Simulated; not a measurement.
Band structure of ZnNi3 (P1, 4 atoms in the cell).

```
ZnNi3
1.0
   -1.71591     1.71591     3.82210
    1.71591    -1.71591     3.82210
    1.71591     1.71591    -3.82210
Ni Zn
3 1
Direct
  0.50689   0.49537   0.00080
  0.75910   0.24011   0.49456
  0.24912   0.75911   0.51516
  0.98489   0.00541   0.98948
```
Moments meant for the start (each program seeds them in its own way; μB, in the order of the atoms Ni Ni Ni Zn): 2.0 2.0 2.0 0.0.

Computed with LDA (PW92), default PAW files made with PBE (plane waves).

Settings: basis.ecutwfc = 30.9 Ry; kpoints.mp_grid.grid = 6 6 8; hamiltonian.xc = lda; hamiltonian.pseudopotentials = {kind: paw} (the program's default PAW files); magnetization.spin_polarized = true; scf.occupations.method = cold; scf.occupations.width = 0.0073 Ry; kpoints.band_path.npoints = 6.

The starting cell was generated: these elements placed on a structure prototype, without a prior relaxation; it need not be a known phase or ordering of this composition. Its atoms were displaced at random. The moments shrank to a small part of their start, a low-spin state that need not be the lowest.

Levels in eV from the Fermi level, bands 31 to 38 of the first spin channel:
```csv
point,31,32,33,34,35,36,37,38
Γ,-0.46,-0.27,0.17,0.24,6.11,6.45,6.46,7.16
X,-0.69,-0.60,-0.40,-0.15,0.20,1.32,4.19,5.04
Y,-0.60,-0.50,-0.42,-0.13,0.37,1.38,5.37,6.27
S,-1.01,-0.83,-0.39,-0.03,0.12,6.24,7.31,8.34
Z,-0.42,-0.30,-0.22,0.24,2.42,2.43,8.67,9.06
S1,-1.01,-0.83,-0.39,-0.03,0.12,6.24,7.31,8.34
N,-1.03,-0.83,-0.38,-0.14,2.28,2.74,8.48,8.64
P,-0.66,-0.42,-0.12,0.16,0.85,0.90,5.56,6.07
Y1,-0.59,-0.51,-0.42,-0.13,0.36,1.37,5.38,6.28
```

Bands cross the Fermi level along this path, so the cell is metallic at this level.

The net moment of the cell came out as 0.69 μB.

Keys are those of the program.
